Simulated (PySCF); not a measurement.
Gas-phase reaction: Zn + 2 H + 2 O = Zn(OH)2

Computed with PySCF (xtb for GFN2) and rigid-rotor harmonic-oscillator thermochemistry at 1 bar. † marks an energy on the PBE0/def2-TZVP geometry and frequencies; other levels use their own. CCSD(T) freezes the core. Open shells (unrestricted): H (multiplicity 2), O (multiplicity 3, electronic degeneracy 9); the rest are closed-shell singlets. GFN2 has no spin-polarisation term. Spin-orbit splitting is ignored; it lowers the true energy and changes the entropy of O. B3LYP is the form with VWN-RPA correlation. Zn: all electrons, no relativistic terms. No R ln 2 is added for the mirror-image form of Zn(OH)2. Zn(OH)2: computed as isolated molecules; such fragments, hydroxides, amides, oligomers or adducts are transient or little studied in the gas. CCSD(T) isn't extrapolated to the basis-set limit; its ΔH°(298 K) is -1297.6 kJ in def2-SVP and -1405.0 kJ in def2-TZVPP. The harmonic model lacks anharmonicity and excited electronic states, which grow with temperature; levels with a mode under 35 cm⁻¹ are left out. Warning, point group unlike the PBE0 one: Zn(OH)2 (GFN2-xTB).

```csv
level,"ΔE electronic, kJ","ΔH°(298 K), kJ","ΔS°(298 K), J/K","ΔG°(1800 K), kJ"
B3LYP/def2-TZVP†,-1448,-1396,-428,-588
BLYP/def2-TZVP†,-1466,-1414,-428,-607
CCSD(T)/def2-TZVPP†,-1457,-1405,-428,-597
GFN2-xTB,-2190,-2143,-420,-1355
r2SCAN/def2-TZVP†,-1500,-1447,-428,-640
```
ΔH° is lowest at GFN2-xTB and highest at B3LYP/def2-TZVP†. No reference value is set beside these.
